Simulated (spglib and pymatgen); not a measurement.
La2ZnBi4 in P-4m2

Space group P-4m2 (No. 115); a = 4.610 Å, b = 4.610 Å, c = 10.225 Å, α = 90.00°, β = 90.00°, γ = 90.00°

```
atom  site  symmetry       x       y       z
----  ----  --------  ------  ------  ------
La      2g      2mm.  0.0000  0.5000  0.2583
Zn      1c      -4m2  0.5000  0.5000  0.5000
Bi      2g      2mm.  0.5000  0.0000  0.3474
Bi      1b      -4m2  0.5000  0.5000  0.0000
Bi      1a      -4m2  0.0000  0.0000  0.0000
```

The cell is strained by +2 % along [110]; perpendicular directions and fractional coordinates are kept.

Q: What space group results, and how do the sites split?

A: Orthorhombic, point group 222 (order 4, from 8), Pearson symbol oS14. Geometry alone; nothing is said of energy. Sites in one of the equivalent settings:

Space group C222 (No. 21); a = 6.520 Å, b = 6.650 Å, c = 10.225 Å, α = β = γ = 90.00°

```csv
atom,site,symmetry,x,y,z
La,4k,..2,0.2500,0.2500,0.7417
Zn,2c,222,0.0000,0.5000,0.5000
Bi,4k,..2,0.2500,0.2500,0.3474
Bi,2b,222,0.0000,0.5000,0.0000
Bi,2a,222,0.0000,0.0000,0.0000
```

Structure: Materials Project mp-1223052, relaxed with DFT. By spglib and pymatgen, symprec 0.01 Å.
